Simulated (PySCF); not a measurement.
Vertical excitations of a molecule C3H6O2Si from TDDFT-PBE/def2-SVPD run with PySCF, as energy in eV (oscillator strength): 3.14 (0.001), 4.22 (0.001), 4.44 (0.046), 5.46 (0.000), 5.51 (0.002), 5.66 (0.012), 6.26 (0.004), 6.35 (0.006), 6.45 (0.111), 6.59 (0.065). Lowest triplet (TDA): 2.51 eV. The structure is a stationary point at B3LYP-D3(BJ)/def2-SVP. The values are those of a single conformer.

Problem. Identify the compound among the candidates.
A. C[C@H]1O[SiH2]C1=O
B. C=C1OC[SiH2]O1
C. C=COC(=O)[SiH3]
D. [SiH3]O[C@@H]1C=CO1

Solution. A, C[C@H]1O[SiH2]C1=O
